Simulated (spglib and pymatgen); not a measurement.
NaCr₃O₈ in C2/m

Space group C2/m (No. 12); a = 8.7128 Å, b = 5.5492 Å, c = 7.0282 Å, α = γ = 90.00°, β = 90.10°

| atom | site | symmetry | x | y | z |
|---|---|---|---|---|---|
| Na | 2c | 2/m | 0.5000 | 0.5000 | 0.5000 |
| Cr | 2a | 2/m | 0.0000 | 0.0000 | 0.0000 |
| Cr | 4i | m | 0.1427 | 0.5000 | 0.2243 |
| O | 4i | m | 0.2763 | 0.5000 | 0.0563 |
| O | 4i | m | 0.2783 | 0.0000 | 0.5677 |
| O | 8j | 1 | 0.0326 | 0.2477 | 0.2044 |

Question: Generate every atomic position in the conventional cell.

Answer: 24 atoms, in fractional coordinates:

```tsv
atom	x	y	z
Na	0.0000	0.0000	0.5000
Na	0.5000	0.5000	0.5000
Cr	0.0000	0.0000	0.0000
Cr	0.5000	0.5000	0.0000
Cr	0.1427	0.5000	0.2243
Cr	0.3573	0.0000	0.7757
Cr	0.6427	0.0000	0.2243
Cr	0.8573	0.5000	0.7757
O	0.2237	0.0000	0.9437
O	0.2763	0.5000	0.0563
O	0.7237	0.5000	0.9437
O	0.7763	0.0000	0.0563
O	0.2217	0.5000	0.4323
O	0.2783	0.0000	0.5677
O	0.7217	0.0000	0.4323
O	0.7783	0.5000	0.5677
O	0.0326	0.2477	0.2044
O	0.0326	0.7523	0.2044
O	0.4674	0.2523	0.7956
O	0.4674	0.7477	0.7956
O	0.5326	0.2523	0.2044
O	0.5326	0.7477	0.2044
O	0.9674	0.2477	0.7956
O	0.9674	0.7523	0.7956
```

Coordinates from mp-19280 of the Materials Project (computed, not measured). By spglib and pymatgen, symprec 0.01 Å.
